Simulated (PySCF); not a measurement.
Gas-phase reaction: 2 AlCl + 3 H2 + 2 C3H4 (propyne) = 2 AlH(CH3)2 + 2 CCl

Energies from PySCF, thermal terms from the rigid-rotor harmonic-oscillator model, ideal gas at 1 bar. † marks an energy on the PBE0/def2-TZVP geometry and frequencies; other levels use their own. MP2 freezes the core. 6-31G* has spherical d functions here. Open shells (unrestricted): CCl (multiplicity 2); the rest are closed-shell singlets. Spin-orbit splitting is ignored; it lowers the true energy and changes the entropy of CCl. AlH(CH3)2: computed as isolated molecules; such fragments, hydroxides, amides, oligomers or adducts are transient or little studied in the gas. MP2 isn't extrapolated to the basis-set limit.

BLYP/def2-TZVP† gives ΔH°(298 K) = 623 kJ.

**Question.** What do MP2/def2-TZVPP†, HF/6-31G*, PBE/def2-TZVP† give?

**Answer.** MP2/def2-TZVPP†: 647 kJ; HF/6-31G*: 490 kJ; PBE/def2-TZVP†: 576 kJ. For scale, ΔH°(298 K) is 623 kJ at this level, 592 kJ at ωB97M-V/def2-TZVP†, and runs from 490 to 657 kJ over the 19 levels computed.
